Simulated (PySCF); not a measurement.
Gas-phase reaction: B₂H₆ + 3 C₂H₄ ⇌ 2 B(CH₃)₃

Energies from PySCF, thermal terms from the rigid-rotor harmonic-oscillator model, ideal gas at 1 bar. † marks an energy on the PBE0/def2-TZVP geometry and frequencies; other levels use their own. MP2 freezes the core. All species are closed-shell singlets. MP2 isn't extrapolated to the basis-set limit.

| level | ΔH°(298 K), kJ |
|---|---|
| BLYP/def2-TZVP† | -363 |
| MP2/def2-TZVPP† | (withheld) |
| PBE/def2-SVP | -456 |
| PBE0/def2-SVP† | (withheld) |
| PBE0/def2-TZVP | -458 |

Task: Complete the blanks.

Result: 
- MP2/def2-TZVPP†, ΔH°(298 K), kJ: -451
- PBE0/def2-SVP†, ΔH°(298 K), kJ: -491
